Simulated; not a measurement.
This concerns the energy of the reaction between neutral defects in TiN (rock salt, Fm-3m). Reaction: cell B + 1/2 O2 (gas) → cell A. The sign is products less reactants.

Cell A: a supercell of 64 sites of TiN (rock salt, Fm-3m) with O on a N site (6 Ti at 2.23 Å); partly filled levels (a metallic host or states in the gap) with PBE; an odd number of electrons; spin state with PBE: no moments, k-point mesh 3×3×3.
```xyz
64
Lattice="8.4941 0.0000 0.0000 0.0000 8.4941 0.0000 0.0000 0.0000 8.4941" Properties=species:S:1:pos:R:3 pbc="T T T"
Ti     0.0000     0.0009     0.0000
Ti     0.0000     2.1235     2.1227
Ti     2.1347    -0.0112     2.1347
Ti     2.1227     2.1235     0.0000
N      2.1207     0.0028     0.0000
N      2.1207     2.1235     2.1207
N      0.0000     0.0028     2.1207
N      0.0000     2.1235     0.0000
Ti     0.0000     0.0170     4.2470
Ti     0.0000     2.1235     6.3714
Ti     2.1347    -0.0112     6.3594
Ti     2.1066     2.1235     4.2470
N      2.1296    -0.0061     4.2470
N      2.1207     2.1235     6.3734
N      0.0000     0.0028     6.3734
N      0.0000     2.1235     4.2470
Ti     0.0000     4.2462     0.0000
Ti     0.0000     6.3705     2.1066
Ti     2.1347     4.2582     2.1347
Ti     2.1066     6.3705     0.0000
N      2.1207     4.2442     0.0000
N      2.1296     6.3705     2.1296
N      0.0000     4.2442     2.1207
N      0.0000     6.3705     0.0000
Ti     0.0000     4.2301     4.2470
Ti     0.0000     6.3705     6.3875
Ti     2.1347     4.2582     6.3594
Ti     2.0204     6.3705     4.2470
N      2.1296     4.2531     4.2470
N      2.1296     6.3705     6.3644
N      0.0000     4.2442     6.3734
N      0.0000     6.3705     4.2470
Ti     4.2470     0.0170     0.0000
Ti     4.2470     2.1235     2.1066
Ti     6.3594    -0.0112     2.1347
Ti     6.3714     2.1235     0.0000
N      6.3734     0.0028     0.0000
N      6.3734     2.1235     2.1207
N      4.2470    -0.0061     2.1296
N      4.2470     2.1235     0.0000
Ti     4.2470     0.1031     4.2470
Ti     4.2470     2.1235     6.3875
Ti     6.3594    -0.0112     6.3594
Ti     6.3875     2.1235     4.2470
N      6.3644    -0.0061     4.2470
N      6.3734     2.1235     6.3734
N      4.2470    -0.0061     6.3644
N      4.2470     2.1235     4.2470
Ti     4.2470     4.2301     0.0000
Ti     4.2470     6.3705     2.0204
Ti     6.3594     4.2582     2.1347
Ti     6.3875     6.3705     0.0000
N      6.3734     4.2442     0.0000
N      6.3644     6.3705     2.1296
N      4.2470     4.2531     2.1296
N      4.2470     6.3705     0.0000
Ti     4.2470     4.1439     4.2470
Ti     4.2470     6.3705     6.4737
Ti     6.3594     4.2582     6.3594
Ti     6.4737     6.3705     4.2470
N      6.3644     4.2531     4.2470
N      6.3644     6.3705     6.3644
N      4.2470     4.2531     6.3644
O      4.2470     6.3705     4.2470
```

Cell B: a supercell of 64 sites of TiN (rock salt, Fm-3m) with one empty N site amid 6 Ti; partly filled levels (a metallic host or states in the gap) with PBE; an odd number of electrons; spin state with PBE: no moments, k-point mesh 3×3×3.
```yaml
crystal:
  lattice:
    - [8.49406, 0.00000, 0.00000]
    - [0.00000, 8.49406, 0.00000]
    - [0.00000, 0.00000, 8.49406]
  atoms:
    - { symbol: Ti, position: [0.99993, 0.99993, 0.99993] }
    - { symbol: Ti, position: [0.25000, 0.25000, 0.98597] }
    - { symbol: Ti, position: [0.25000, 0.98597, 0.25000] }
    - { symbol: Ti, position: [0.98597, 0.25000, 0.25000] }
    - { symbol: N, position: [0.00122, 0.00122, 0.25000] }
    - { symbol: N, position: [0.00122, 0.25000, 0.00122] }
    - { symbol: N, position: [0.25000, 0.00122, 0.00122] }
    - { symbol: Ti, position: [0.99993, 0.99993, 0.50007] }
    - { symbol: Ti, position: [0.25000, 0.25000, 0.51403] }
    - { symbol: Ti, position: [0.25000, 0.99782, 0.75000] }
    - { symbol: Ti, position: [0.99782, 0.25000, 0.75000] }
    - { symbol: N, position: [0.25000, 0.25000, 0.75000] }
    - { symbol: N, position: [0.99938, 0.99938, 0.75000] }
    - { symbol: N, position: [0.00122, 0.25000, 0.49878] }
    - { symbol: N, position: [0.25000, 0.00122, 0.49878] }
    - { symbol: Ti, position: [0.99993, 0.50007, 0.99993] }
    - { symbol: Ti, position: [0.25000, 0.75000, 0.99782] }
    - { symbol: Ti, position: [0.25000, 0.51403, 0.25000] }
    - { symbol: Ti, position: [0.99782, 0.75000, 0.25000] }
    - { symbol: N, position: [0.25000, 0.75000, 0.25000] }
    - { symbol: N, position: [0.00122, 0.49878, 0.25000] }
    - { symbol: N, position: [0.99938, 0.75000, 0.99938] }
    - { symbol: N, position: [0.25000, 0.49878, 0.00122] }
    - { symbol: Ti, position: [0.99993, 0.50007, 0.50007] }
    - { symbol: Ti, position: [0.25000, 0.75000, 0.50218] }
    - { symbol: Ti, position: [0.25000, 0.50218, 0.75000] }
    - { symbol: Ti, position: [0.00030, 0.75000, 0.75000] }
    - { symbol: N, position: [0.25000, 0.75000, 0.75000] }
    - { symbol: N, position: [0.99938, 0.50062, 0.75000] }
    - { symbol: N, position: [0.99938, 0.75000, 0.50062] }
    - { symbol: N, position: [0.25000, 0.49878, 0.49878] }
    - { symbol: Ti, position: [0.50007, 0.99993, 0.99993] }
    - { symbol: Ti, position: [0.75000, 0.25000, 0.99782] }
    - { symbol: Ti, position: [0.75000, 0.99782, 0.25000] }
    - { symbol: Ti, position: [0.51403, 0.25000, 0.25000] }
    - { symbol: N, position: [0.75000, 0.25000, 0.25000] }
    - { symbol: N, position: [0.49878, 0.00122, 0.25000] }
    - { symbol: N, position: [0.49878, 0.25000, 0.00122] }
    - { symbol: N, position: [0.75000, 0.99938, 0.99938] }
    - { symbol: Ti, position: [0.50007, 0.99993, 0.50007] }
    - { symbol: Ti, position: [0.75000, 0.25000, 0.50218] }
    - { symbol: Ti, position: [0.75000, 0.00030, 0.75000] }
    - { symbol: Ti, position: [0.50218, 0.25000, 0.75000] }
    - { symbol: N, position: [0.75000, 0.25000, 0.75000] }
    - { symbol: N, position: [0.50062, 0.99938, 0.75000] }
    - { symbol: N, position: [0.49878, 0.25000, 0.49878] }
    - { symbol: N, position: [0.75000, 0.99938, 0.50062] }
    - { symbol: Ti, position: [0.50007, 0.50007, 0.99993] }
    - { symbol: Ti, position: [0.75000, 0.75000, 0.00030] }
    - { symbol: Ti, position: [0.75000, 0.50218, 0.25000] }
    - { symbol: Ti, position: [0.50218, 0.75000, 0.25000] }
    - { symbol: N, position: [0.75000, 0.75000, 0.25000] }
    - { symbol: N, position: [0.49878, 0.49878, 0.25000] }
    - { symbol: N, position: [0.50062, 0.75000, 0.99938] }
    - { symbol: N, position: [0.75000, 0.50062, 0.99938] }
    - { symbol: Ti, position: [0.50007, 0.50007, 0.50007] }
    - { symbol: Ti, position: [0.75000, 0.75000, 0.49970] }
    - { symbol: Ti, position: [0.75000, 0.49970, 0.75000] }
    - { symbol: Ti, position: [0.49970, 0.75000, 0.75000] }
    - { symbol: N, position: [0.75000, 0.75000, 0.75000] }
    - { symbol: N, position: [0.50062, 0.50062, 0.75000] }
    - { symbol: N, position: [0.50062, 0.75000, 0.50062] }
    - { symbol: N, position: [0.75000, 0.50062, 0.50062] }
```

Reference: an isolated O2 molecule (triplet) in a box of 11 × 11 × 13 Å.

All numbers come from an electronic-structure code, plane waves with PAW, the program's default PAW set, cutoff 420 eV. The structures are at rest with PBE, within the held lattices. Neutral cells; Fermi-Dirac smearing of at most 0.05 eV in the solids, energies taken to zero width. Larger cells are relaxed from a start prepared with the learned potential CHGNet, on a coarser mesh till forces fall under 0.03 eV/Å, which some starts already meet. A dispersion term (D3(BJ), or D4 for r2SCAN) was computed beside these levels and is taken off wherever the name lacks it. Static lattices, no vibrational contributions. The structures are the rest points that the relaxations reached, not proven lowest. No correction for cell size. Cell A has symmetry Pm-3m and got no random move, so less symmetric positions, which may lie lower, weren't tried. Cell B has symmetry Pm-3m and got no random move, so less symmetric positions, which may lie lower, weren't tried.

Task: Estimate the value that PBE returns for this input.

Result: -4.20 eV, for cell B + 1/2 O2 (gas) → cell A.
